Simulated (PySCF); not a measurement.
Gas-phase reaction: 2 H3SiGeH3 + GeH2 = 3 GeH4 + 2 SiH

Energies from PySCF, thermal terms from the rigid-rotor harmonic-oscillator model, ideal gas at 1 bar. † marks an energy on the PBE0/def2-TZVP geometry and frequencies. MP2 and CCSD(T) freeze the core. Open shells (unrestricted): SiH (multiplicity 2, electronic degeneracy 4); the rest are closed-shell singlets. Spin-orbit splitting is ignored; it lowers the true energy and changes the entropy of SiH. Ge: all electrons, no relativistic terms. GeH2: computed as isolated molecules; such fragments, hydroxides, amides, oligomers or adducts are transient or little studied in the gas. MP2 isn't extrapolated to the basis-set limit; its ΔH°(298 K) is 474.1 kJ in def2-SVP and 513.2 kJ in def2-TZVPP. CCSD(T) isn't extrapolated to the basis-set limit; its ΔH°(298 K) is 454.9 kJ in def2-SVP and 487.4 kJ in def2-TZVPP. The harmonic model lacks anharmonicity and excited electronic states, which grow with temperature; levels with a mode under 35 cm⁻¹ are left out. Internal rotation in H3SiGeH3 is treated as a harmonic vibration of one conformer, which makes the entropy rough. Warning, large T1 diagnostic: SiH (CCSD(T)/def2-TZVPP†).

ΔH° and ΔS° at 298 K: BLYP/def2-TZVP† 480 kJ, 243 J/K; CCSD(T)/def2-TZVPP† 487 kJ, 243 J/K; MP2/def2-TZVPP† 513 kJ, 243 J/K.

With the heat capacities included, give log10 K (1 bar) at 600, 1000, 1400, 1600, 1800 K from BLYP/def2-TZVP†, CCSD(T)/def2-TZVPP†, MP2/def2-TZVPP†.


```tsv
T (K)	BLYP/def2-TZVP†	CCSD(T)/def2-TZVPP†	MP2/def2-TZVPP†
600	-29.3	-29.9	-32.1
1000	-12.8	-13.2	-14.5
1400	-5.9	-6.2	-7.2
1600	-3.8	-4.0	-4.9
1800	-2.2	-2.4	-3.1
```
